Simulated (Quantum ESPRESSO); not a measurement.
Quantum ESPRESSO run on C (Fd-3m, 2 atoms in the cell): zone-centre phonon calculation.

Method of the run: PBE, SSSP 1.1.2 efficiency (PBE) pseudopotentials (plane waves; Quantum ESPRESSO).

```yaml
crystal:
  lattice:
    - [-1.79242, 0.00000, 1.79242]
    - [0.00000, 1.79242, 1.79242]
    - [-1.79242, 1.79242, 0.00000]
  atoms:
    - { symbol: C, position: [0.00000, 0.00000, 0.00000] }
    - { symbol: C, position: [0.25000, 0.25000, 0.25000] }
```

Reference input (self-consistent single point, DFT, PBE, plane waves, SSSP 1.1.2 efficiency (PBE) pseudopotentials): ecutwfc = 45 Ry; ecutrho = 360 Ry; occupations = smearing; smearing = fermi-dirac; degauss = 0.000734986 Ry; potentials = {C: C.pbe-n-kjpaw_psl.1.0.0.UPF}; K_POINTS = automatic 12 12 12 0 0 0; conv_thr = 1e-11 Ry; mixing_beta = 0.7. This run's input differs from it in these lines:

```diff
@@ -16,5 +16,4 @@
    ecutrho = 360,
-   occupations = 'smearing',
-   smearing = 'fermi-dirac',
-   degauss = 0.000734986,
+   occupations = 'fixed',
+   nbnd = 10,
 /
@@ -30,3 +29,3 @@
 K_POINTS automatic
-12 12 12  0 0 0
+23 23 23  0 0 0
```

Step 2 (ph.x):

```fortran
phonons at the zone centre
&inputph
   prefix = 'C',
   outdir = './tmp',
   tr2_ph = 1.0d-14,
   fildyn = 'dyn.G',
   epsil = .true.,
/
0.0 0.0 0.0
```

Step 3 (dynmat.x):

```fortran
&input
   fildyn = 'dyn.G',
   asr = 'crystal',
/
```

Output, abridged:

Output of step 1:

```
     Self-consistent Calculation

     iteration #  1     ecut=    45.00 Ry     beta= 0.70

---- Real-time Memory Report at c_bands before calling an iterative solver
            69 MiB given to the printing process from OS
            36 MiB allocation reported by mallinfo(arena+hblkhd)
------------------

     total energy              =     -36.85887984 Ry
     estimated scf accuracy    <       0.11270851 Ry

     iteration #  2     ecut=    45.00 Ry     beta= 0.70

---- Real-time Memory Report at c_bands before calling an iterative solver
            81 MiB given to the printing process from OS
   [... lines left out ...]

---- Real-time Memory Report at c_bands before calling an iterative solver
            81 MiB given to the printing process from OS
            46 MiB allocation reported by mallinfo(arena+hblkhd)
------------------

     total energy              =     -36.86691486 Ry
     estimated scf accuracy    <          6.5E-11 Ry

     iteration #  7     ecut=    45.00 Ry     beta= 0.70

---- Real-time Memory Report at c_bands before calling an iterative solver
            81 MiB given to the printing process from OS
            46 MiB allocation reported by mallinfo(arena+hblkhd)
------------------
     End of self-consistent calculation

     highest occupied, lowest unoccupied level (ev):    13.0781   17.1947

!    total energy              =     -36.86691486 Ry
     estimated scf accuracy    <          2.6E-13 Ry

      -> PAW hartree energy AE =      17.74505493 Ry
      -> PAW hartree energy PS =     -17.72882166 Ry
      -> PAW xc energy AE      =     -21.03554920 Ry
      -> PAW xc energy PS      =       8.69451082 Ry
      -> total E_H with PAW    =       1.97218222 Ry
      -> total E_XC with PAW   =     -21.69140062 Ry

     convergence has been achieved in   7 iterations

     Forces acting on atoms (cartesian axes, Ry/au):

     atom    1 type  1   force =     0.00000000    0.00000000    0.00000000
     atom    2 type  1   force =     0.00000000    0.00000000   -0.00000000

     Total force =     0.000000     Total SCF correction =     0.000000

          total   stress  (Ry/bohr**3)                   (kbar)     P=      -44.42
  -0.00030197  -0.00000000  -0.00000000          -44.42       -0.00       -0.00
  -0.00000000  -0.00030197   0.00000000           -0.00      -44.42        0.00
  -0.00000000   0.00000000  -0.00030197           -0.00        0.00      -44.42

   JOB DONE.
```

Output of step 2:

```
     Reading xml data from directory:

     ./tmp/C.save/
     file C.pbe-n-kjpaw_psl.1.0.0.UPF: wavefunction(s)  2S 2P renormalized

     G-vector sticks info
     --------------------
     sticks:   dense  smooth     PW     G-vecs:    dense   smooth      PW
     Sum         571     283     97                 8873     3143     645

     Reading collected, re-writing distributed wavefunctions in ./tmp/

     Number and degeneracy of irreps per q-point
       N         xq(1)         xq(2)         xq(3)   N irreps
       1   0.000000000   0.000000000   0.000000000       2
        3   3

     Calculation of q =    0.0000000   0.0000000   0.0000000

     phonons at the zone centre

     bravais-lattice index     =            2
     lattice parameter (alat)  =       6.7744  a.u.
   [... lines left out ...]
     Shape of augmentation charge: PSQ
     Using radial grid of 1073 points,  4 beta functions with:
     Q(r) pseudized with 0 coefficients

     Mode symmetry, O_h (m-3m)  point group:

     Electric field:
     Dielectric constant
     Born effective charges as d Force / d E

     Atomic displacements:
     There are    2 irreducible representations

     Representation     1      3 modes -  To be done

     Representation     2      3 modes -  To be done

     Alpha used in Ewald sum =   2.8000
     Electric Fields Calculation

      iter #   1   av.it.:   5.1
      thresh= 1.000E-02 alpha_mix =  0.700 |ddv_scf|^2 =  1.224E-08

      iter #   2   av.it.:   9.3
      thresh= 1.107E-05 alpha_mix =  0.700 |ddv_scf|^2 =  4.017E-10

   [... 2 blocks of this kind left out ...]

      iter #   5   av.it.:   9.1
      thresh= 3.852E-08 alpha_mix =  0.700 |ddv_scf|^2 =  2.260E-16

     End of electric fields calculation
          Dielectric constant in cartesian axis

          (       5.855446504       0.000000000       0.000000000 )
          (       0.000000000       5.855446504      -0.000000000 )
          (       0.000000000      -0.000000000       5.855446504 )

          Effective charges (d Force / dE) in cartesian axis without acoustic sum rule applied (asr)

           atom    1  C     Mean Z*:       -0.00135
      Ex  (       -0.00135        0.00000       -0.00000 )
      Ey  (       -0.00000       -0.00135        0.00000 )
      Ez  (       -0.00000        0.00000       -0.00135 )
           atom    2  C     Mean Z*:       -0.00135
      Ex  (       -0.00135       -0.00000       -0.00000 )
      Ey  (       -0.00000       -0.00135        0.00000 )
      Ez  (       -0.00000        0.00000       -0.00135 )

          Effective charges Sum: Mean:       -0.00271
   [... lines left out ...]
     freq (    3) =      -1.045215 [THz] =     -34.864620 [cm-1]
     freq (    4) =      38.231273 [THz] =    1275.258004 [cm-1]
     freq (    5) =      38.231273 [THz] =    1275.258004 [cm-1]
     freq (    6) =      38.231273 [THz] =    1275.258004 [cm-1]
 **************************************************************************

     Mode symmetry, O_h (m-3m)  point group:

     freq (   1-   3) =        -34.9  [cm-1]   --> T_1u G_15  G_4- I
     freq (   4-   6) =       1275.3  [cm-1]   --> T_2g G_25' G_5+ R
   JOB DONE.
```

Output of step 3:

```
     diagonalizing the dynamical matrix ...

 q =      0.00000000     0.00000000     0.00000000
 **************************************************************************
     freq (    1) =       0.000000 [THz] =       0.000000 [cm-1]
 (  0.000000   0.000000    -0.707107   0.000000     0.000000   0.000000   )
 (  0.000000   0.000000    -0.707107   0.000000     0.000000   0.000000   )
     freq (    2) =       0.000000 [THz] =       0.000000 [cm-1]
 ( -0.707107   0.000000     0.000000   0.000000     0.000000   0.000000   )
 ( -0.707107   0.000000     0.000000   0.000000     0.000000   0.000000   )
     freq (    3) =       0.000000 [THz] =       0.000000 [cm-1]
 (  0.000000   0.000000     0.000000   0.000000    -0.707107   0.000000   )
 (  0.000000   0.000000     0.000000   0.000000    -0.707107   0.000000   )
     freq (    4) =      38.231273 [THz] =    1275.258005 [cm-1]
 (  0.000000   0.000000     0.707107   0.000000     0.000000   0.000000   )
 (  0.000000   0.000000    -0.707107   0.000000     0.000000   0.000000   )
     freq (    5) =      38.231273 [THz] =    1275.258005 [cm-1]
 (  0.000000   0.000000     0.000000   0.000000    -0.707107   0.000000   )

     Polarizability (A^3 units)
     multiply by 0.381901 for Clausius-Mossotti correction
         4.450074    0.000000    0.000000
         0.000000    4.450074   -0.000000
         0.000000   -0.000000    4.450074

     IR activities are in (D/A)^2/amu units

# mode   [cm-1]    [THz]      IR
    1      0.00    0.0000    0.0000
    2      0.00    0.0000    0.0000
    3      0.00    0.0000    0.0000
    4   1275.26   38.2313    0.0000
    5   1275.26   38.2313    0.0000
    6   1275.26   38.2313    0.0000

   JOB DONE.
```

The run converged in 7 iterations. 

Summary of the result:
| Quantity | Value |
|---|---|
| Free energy E − TS | -501.5999 eV |
| Top of the valence band (on the code's own zero) | 13.08 eV |
| Gap on the k-point mesh | 4.12 eV |
| Pressure | -4.44 GPa |
| Zone-centre frequencies (cm⁻¹; negative means imaginary) | 0, 0, 0, 1275, 1275, 1275 |
| ε∞ at this k-point mesh, which may be far from converged in small-gap cells (xx, yy, zz) | 5.86, 5.86, 5.86 |
| Born charges at this mesh (mean of the diagonal, e) | C 0.00, C 0.00 |

The starting cell has typed, rounded lattice constants, without a prior relaxation at this level. Its lattice was rescaled by up to half a per cent. With a pressure of about -4 GPa the cell is away from its equilibrium volume at this level.
